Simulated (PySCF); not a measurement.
## Exercise with solution: chemical shift, span and skew from a shielding tensor

C2HF4, SMILES F[C](C(F)F)F (connectivity only; charge and spin as stated), charge +1, multiplicity 1. Atoms are numbered in the order given.

```xyz
7

F      1.3662    -0.0475     1.0574
C      0.7269     0.0488     0.0000
F      1.3662    -0.0475    -1.0574
C     -0.7899     0.3563     0.0000
F     -1.2960    -0.1692     1.1025
F     -1.2960    -0.1692    -1.1025
H     -0.8855     1.4698     0.0000
```
Charge +1, spin multiplicity 1.

The structure is a stationary point at r2SCAN-D4/def2-SVP. The multiplicity is an assumed one; other spin states were not compared. The isomer is the one that the SMILES or the coordinates give; other isomers of the formula were not compared. Other conformers were not sampled.

GIAO shieldings from PBE0/pcSseg-1 (PySCF), non-relativistic, no solvent. The symmetric part of the tensor of F5 has the principal values 191.2, 330.8, 406.9 ppm. The same nucleus in CFCl3 has σ = 167.2 ppm at this level (PySCF, at its B3LYP-D3(BJ)/def2-TZVP geometry).

Q: Work out the isotropic shielding, the ¹⁹F shift against CFCl3, the span and the skew.

A: 
σ(iso) = (σ11 + σ22 + σ33)/3 = 309.6 ppm. δ = σ(ref) − σ(iso) = 167.2 − (309.6) = -142.4 ppm.
Span Ω = σ33 − σ11 = 215.7 ppm. Skew κ = 3(σ(iso) − σ22)/Ω = -0.29. Tumbling in solution averages the tensor to δ; in a static solid the shielding alone would spread this spin-1/2 line over Ω.
